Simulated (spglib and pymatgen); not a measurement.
## Y₆CoBi₂ in P-62m

Space group P-62m (No. 189); a = b = 8.4213 Å, c = 4.1170 Å, α = β = 90.00°, γ = 120.00°

| atom | site | symmetry | x | y | z |
|---|---|---|---|---|---|
| Y | 3f | m2m | 0.0000 | 0.2321 | 0.0000 |
| Y | 3g | m2m | 0.3948 | 0.3948 | 0.5000 |
| Co | 1b | -62m | 0.0000 | 0.0000 | 0.5000 |
| Bi | 2c | -6.. | 0.3333 | 0.6667 | 0.0000 |

Describe the stacking of atomic layers parallel to (100) and the surface mesh of an ideal cut.

Surface mesh 4.117 Å × 8.421 Å, angle 90.0°, area 34.67 Å². The stacking repeats (up to a lateral shift) every 7.293 Å. Layers (atoms within 0.1 Å grouped), per mesh:

```tsv
layer	height (Å)	atoms	gap to next (Å)
1	0.00	Y	0.74
2	0.74	Bi	0.45
3	1.19	Y	1.53
4	2.72	Y	0.45
5	3.17	Bi	0.74
6	3.91	Y	1.69
7	5.60	Y2 Co	1.69
```

Structure: Materials Project mp-30921, relaxed with DFT. Worked out with spglib and pymatgen to 0.01 Å.
